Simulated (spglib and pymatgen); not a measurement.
```
Nd2CdRh2
1.0
    7.58419     0.00000     0.00000
    0.00000     7.58419     0.00000
    0.00000     0.00000     3.90491
Nd Cd Rh
4 2 4
Cartesian
  5.07306   1.28097   1.95246
  2.51113   6.30322   1.95246
  6.30322   5.07306   1.95246
  1.28097   2.51113   1.95246
  0.00000   0.00000   0.00000
  3.79210   3.79210   0.00000
  1.01150   4.80360   0.00000
  6.57269   2.78059   0.00000
  2.78059   1.01150   0.00000
  4.80360   6.57269   0.00000
```

### Question
Give the reciprocal lattice vectors (with 2π) and the volume of the Brillouin zone.

### Answer
rows in 1/Å:
```
0.8285  0.0000  0.0000
0.0000  0.8285  0.0000
0.0000  0.0000  1.6090
```

Zone volume 1.104 Å⁻³.

### Question
How many irreducible k-points remain of a Γ-centred 3×3×6 mesh, with time reversal?

### Answer
12 of 54.

The structure is the DFT-relaxed one (GGA, GGA+U or r2SCAN) of Materials Project entry mp-1205619. (spglib and pymatgen; tolerance 0.01 Å.)
